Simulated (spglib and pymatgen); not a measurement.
ScBr3: hexagonal, a = 9.9187 Å, b = 9.9187 Å, c = 3.5243 Å, α = 90.00°, β = 90.00°, γ = 120.00°.

### Question
Give the spacings of the planes (2 -1 3) and (3 0 -1) and the angle between them.

### Answer
d(2 -1 3) = 1.143 Å, d(3 0 -1) = 2.222 Å, angle between normals 117.3°; both lie in the zone [1 11 3].

### Question
Compute d for (103) and (-1 2 3) and their interplanar angle.

### Answer
d(103) = 1.164 Å, d(-1 2 3) = 1.143 Å, angle between normals 15.4°; both lie in the zone [-3 -3 1].

### Question
Give the spacings of the planes (332) and (3 -2 3) and the angle between them.

### Answer
d(332) = 1.206 Å, d(3 -2 3) = 1.105 Å, angle between normals 43.6°; both lie in the zone [13 -3 -15].

The structure is the DFT-relaxed one (GGA, GGA+U or r2SCAN) of Materials Project entry mp-1186984. By spglib and pymatgen, symprec 0.01 Å.
